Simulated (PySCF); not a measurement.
AlF, triplet, at a GFN2-xTB geometry (such geometries of metal compounds can be far from the true shape) (the spin is typed, not shown lowest); HF/def2-SV(P) in PySCF.

The PySCF input:
```python
from pyscf import gto, scf

mol = gto.Mole()
mol.atom = '''
    Al   -0.000000   -0.000000   -0.688634
    F     0.000000    0.000000    0.994694
'''
mol.basis = 'def2-sv(p)'
mol.charge = 0
mol.spin = 2
mol.verbose = 4
mol.build()

mf = scf.UHF(mol)
mf.init_guess = 'mod_huckel'
mf.kernel()
mf.analyze()
```

Question: Write the output that PySCF gives for this input, abridged.

Answer: 
```
PySCF version 2.14.0

[INPUT] verbose = 4
[INPUT] num. atoms = 2
[INPUT] num. electrons = 22
[INPUT] charge = 0
[INPUT] spin (= nelec alpha-beta = 2S) = 2
[INPUT] symmetry False subgroup None
[INPUT] Mole.unit = angstrom
[INPUT] Symbol           X                Y                Z      unit          X                Y                Z       unit  Magmom
[...]
nuclear repulsion = 36.7805523805462
number of shells = 14
number of NR pGTOs = 60
number of NR cGTOs = 32
basis = def2-sv(p)
ecp = {}

******** <class 'pyscf.scf.uhf.UHF'> ********
method = UHF
initial guess = mod_huckel
damping factor = 0
level_shift factor = 0
DIIS = <class 'pyscf.scf.diis.CDIIS'>
diis_start_cycle = 1
diis_space = 8
diis_damp = 0
SCF conv_tol = 1e-09
SCF conv_tol_grad = None
SCF max_cycles = 50
direct_scf = True
direct_scf_tol = 1e-13
number electrons alpha = 12  beta = 10
Set gradient conv threshold to 3.16228e-05
Initial guess from on-the-fly Huckel, doi:10.1021/acs.jctc.8b01089,
employing the updated GWH rule from doi:10.1021/ja00480a005.
Spherically averaged atomic HF for {'Al', 'F'}

******** <class 'pyscf.scf.atom_hf.AtomSphAverageRHF'> ********
method = AtomSphAverageRHF
initial guess = minao
damping factor = 0
level_shift factor = 0
DIIS = <class 'pyscf.scf.diis.CDIIS'>
diis_start_cycle = 1
diis_space = 8
diis_damp = 0
SCF conv_tol = 1e-09
SCF conv_tol_grad = None
SCF max_cycles = 50
direct_scf = True
direct_scf_tol = 1e-13
atom = Al
Set gradient conv threshold to 3.16228e-05
Initial guess from minao.
init E= -241.65276660978
cycle= 1 E= -241.682650202556  delta_E= -0.0299  |g|=    0  |ddm|= 0.392
cycle= 2 E= -241.682798710281  delta_E= -0.000149  |g|=    0  |ddm|= 0.0403
cycle= 3 E= -241.682800124489  delta_E= -1.41e-06  |g|=    0  |ddm|= 0.0033
cycle= 4 E= -241.682800125747  delta_E= -1.26e-09  |g|=    0  |ddm|= 0.000212
cycle= 5 E= -241.682800125799  delta_E= -5.2e-11  |g|=    0  |ddm|= 5.03e-05
Extra cycle  E= -241.682800125799  delta_E= -3.41e-13  |g|=    0  |ddm|= 4.35e-06
Atomic HF for atom  Al  converged. SCF energy = -241.682800125799

******** <class 'pyscf.scf.atom_hf.AtomSphAverageRHF'> ********
method = AtomSphAverageRHF
initial guess = minao
damping factor = 0
level_shift factor = 0
DIIS = <class 'pyscf.scf.diis.CDIIS'>
diis_start_cycle = 1
diis_space = 8
diis_damp = 0
SCF conv_tol = 1e-09
SCF conv_tol_grad = None
SCF max_cycles = 50
direct_scf = True
direct_scf_tol = 1e-13
atom = F
Set gradient conv threshold to 3.16228e-05
Initial guess from minao.
init E= -98.9113963755293
cycle= 1 E= -98.9346675575403  delta_E= -0.0233  |g|=    0  |ddm|= 0.0412
cycle= 2 E= -98.9346901743181  delta_E= -2.26e-05  |g|=    0  |ddm|= 0.0116
cycle= 3 E= -98.9346927658266  delta_E= -2.59e-06  |g|=    0  |ddm|= 0.00242
cycle= 4 E= -98.934692951315  delta_E= -1.85e-07  |g|=    0  |ddm|= 0.000958
cycle= 5 E= -98.9346929513237  delta_E= -8.75e-12  |g|=    0  |ddm|= 5.23e-06
Extra cycle  E= -98.9346929513238  delta_E= -8.53e-14  |g|=    0  |ddm|= 3.55e-09
Atomic HF for atom  F  converged. SCF energy = -98.9346929513238

init E= -341.012192929541
cycle= 1 E= -341.130974896321  delta_E= -0.119  |g|= 0.325  |ddm|= 0.713
cycle= 2 E= -341.152512259536  delta_E= -0.0215  |g|= 0.206  |ddm|= 0.304
cycle= 3 E= -341.165776957789  delta_E= -0.0133  |g|= 0.0119  |ddm|= 0.111
cycle= 4 E= -341.166061158251  delta_E= -0.000284  |g|= 0.00424  |ddm|= 0.0303
cycle= 5 E= -341.16609722644  delta_E= -3.61e-05  |g|= 0.00203  |ddm|= 0.0111
cycle= 6 E= -341.166105296373  delta_E= -8.07e-06  |g|= 0.000573  |ddm|= 0.00649
cycle= 7 E= -341.166105822262  delta_E= -5.26e-07  |g|= 0.00016  |ddm|= 0.00141
cycle= 8 E= -341.166105858169  delta_E= -3.59e-08  |g|= 5.17e-05  |ddm|= 0.000306
cycle= 9 E= -341.166105861577  delta_E= -3.41e-09  |g|= 1.09e-05  |ddm|= 9.75e-05
cycle= 10 E= -341.166105861745  delta_E= -1.68e-10  |g|= 2.64e-06  |ddm|= 2.1e-05
Extra cycle  E= -341.166105861754  delta_E= -9.09e-12  |g|= 1.41e-06  |ddm|= 3.66e-06
converged SCF energy = -341.166105861754  <S^2> = 2.0011146  2S+1 = 3.000743
**** SCF Summaries ****
Total Energy =                        -341.166105861753636
Nuclear Repulsion Energy =              36.780552380546162
One-electron Energy =                 -549.569912918284558
Two-electron Energy =                  171.623254675984725
Two-electron Coulomb Energy =          199.924034182765780
DFT Exchange-Correlation Energy =      -28.300779506781055
**** MO energy ****
                             alpha | beta                alpha | beta
[...]
To work with the spin densities directly, `use mulliken_meta_spin()` only printing them here.

 ** Mulliken spin pop alpha/beta on meta-lowdin orthogonal AOs **
 ** Mulliken Spin Density (per AO)  **
spin_pop of  0 Al 1s        0.00002
spin_pop of  0 Al 2s        0.00073
spin_pop of  0 Al 3s        0.78967
spin_pop of  0 Al 4s        0.00160
spin_pop of  0 Al 2px      -0.00001
spin_pop of  0 Al 2py      -0.00001
spin_pop of  0 Al 2pz       0.00000
spin_pop of  0 Al 3px       0.57427
spin_pop of  0 Al 3py       0.38919
spin_pop of  0 Al 3pz       0.16288
spin_pop of  0 Al 4px       0.00065
spin_pop of  0 Al 4py       0.00046
spin_pop of  0 Al 4pz       0.00156
spin_pop of  0 Al 3dxy      0.00133
spin_pop of  0 Al 3dyz      0.00412
spin_pop of  0 Al 3dz^2     0.00063
spin_pop of  0 Al 3dxz      0.00618
spin_pop of  0 Al 3dx2-y2    0.00005
spin_pop of  1 F 1s       -0.00000
spin_pop of  1 F 2s        0.00479
spin_pop of  1 F 3s        0.00022
spin_pop of  1 F 2px       0.01522
spin_pop of  1 F 2py       0.00797
spin_pop of  1 F 2pz       0.03629
spin_pop of  1 F 3px       0.00118
spin_pop of  1 F 3py       0.00075
spin_pop of  1 F 3pz       0.00017
spin_pop of  1 F 3dxy     -0.00000
spin_pop of  1 F 3dyz      0.00002
spin_pop of  1 F 3dz^2     0.00005
spin_pop of  1 F 3dxz      0.00001
spin_pop of  1 F 3dx2-y2   -0.00000
 ** Mulliken Spin Density (per atom)  **
spin density of  0 Al =      1.93332
spin density of  1 F =      0.06668
 ** Mulliken pop alpha/beta on meta-lowdin orthogonal AOs **
 ** Mulliken pop       alpha | beta **
[...]
In total            12.00000 | 10.00000
 ** Mulliken atomic charges   ( Nelec_alpha | Nelec_beta ) **
charge of  0Al =      0.57108  (     7.18112      5.24780 )
charge of  1F =     -0.57108  (     4.81888      4.75220 )
Dipole moment(X, Y, Z, Debye): -0.00000, -0.00000, -2.90183
```
